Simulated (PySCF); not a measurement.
AlH2, SMILES [AlH2], multiplicity 2. Coordinates come from a ωB97X-D3(BJ)/def2-TZVPD optimisation. The multiplicity is an assumed one; other spin states were not compared. The isomer is the one that the SMILES or the coordinates give; other isomers of the formula were not compared.

Computed equilibrium geometry at ωB97X-D3(BJ)/def2-TZVPD (PySCF confirms it by a frequency run) as a Z-matrix, and its point group:
point group C2v.
```
Al
H 1 1.5985
H 1 1.5985 2 118.11
```
Charge 0, spin multiplicity 2.
